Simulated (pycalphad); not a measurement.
Computed with pycalphad from the COST 507 light-alloy database (1999), at 1 atm. The database dates from 1999; later assessments differ in places, in temperatures and in the compounds included. Phase fractions are per mole of atoms.

Task: Give the equilibrium state of Zr-48.09Al (wt.%) at 427 °C.

Result: 
```
T = 700.00 K, P = 101325 Pa, N = 1 mol of atoms
G = -61209 J/mol, H = -28383 J/mol, S = 46.89 J/(mol K)  (SER reference)
chemical potentials (J/mol): Zr -175023, Al -24872
phase             fraction      x(Zr)      x(Al)
AL3ZR               0.9680     0.2500     0.7500
FCC_A1              0.0320   7.56e-05     0.9999
```

Task: Give the equilibrium state of Zr-48.09Al (wt.%) at 1177 °C.

Result: 
```
T = 1450.00 K, P = 101325 Pa, N = 1 mol of atoms
G = -106288 J/mol, H = -3758 J/mol, S = 70.71 J/(mol K)  (SER reference)
chemical potentials (J/mol): Zr -192161, Al -78873
phase             fraction      x(Zr)      x(Al)
AL3ZR               0.9652     0.2500     0.7500
LIQUID              0.0348     0.0202     0.9798
```

Database names, with the compositions (at.%) that they take in these runs: AL3ZR: Al 75 Zr 25. FCC_A1 is fcc.
